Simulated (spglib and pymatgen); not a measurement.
```
CELL_PARAMETERS angstrom
     -4.81041     4.81041     4.81041
      4.81041    -4.81041     4.81041
      4.81041     4.81041    -4.81041
ATOMIC_POSITIONS crystal
  Sb 0.75000 0.25000 0.50000
  Sb 0.25000 0.75000 0.50000
  Sb 0.50000 0.75000 0.25000
  Sb 0.50000 0.25000 0.75000
  Sb 0.25000 0.50000 0.75000
  Sb 0.75000 0.50000 0.25000
  Sb 0.32102 0.32102 0.32102
  Sb 0.67898 0.67898 0.67898
  Sb 0.32102 0.00000 0.00000
  Sb 0.67898 0.00000 0.00000
  Sb 0.00000 0.00000 0.67898
  Sb 0.00000 0.00000 0.32102
  Sb 0.00000 0.32102 0.00000
  Sb 0.00000 0.67898 0.00000
  Mo 0.34151 0.34151 0.00000
  Mo 0.65849 0.65849 0.00000
  Mo 0.00000 0.34151 0.34151
  Mo 0.00000 0.65849 0.65849
  Mo 0.34151 0.00000 0.34151
  Mo 0.65849 0.00000 0.65849
```

**Question.** Give the reciprocal lattice vectors (with 2π) and the volume of the Brillouin zone.

**Answer.** rows in 1/Å:
```
0.0000  0.6531  0.6531
0.6531  0.0000  0.6531
0.6531  0.6531  0.0000
```

Zone volume 0.5571 Å⁻³.

**Question.** Reduce the Γ-centred 7×7×7 Monkhorst–Pack mesh by symmetry and time reversal: how many points are left?

**Answer.** 20 of 343.

The structure is the DFT-relaxed one (GGA, GGA+U or r2SCAN) of Materials Project entry mp-1521. Worked out with spglib and pymatgen to 0.01 Å.
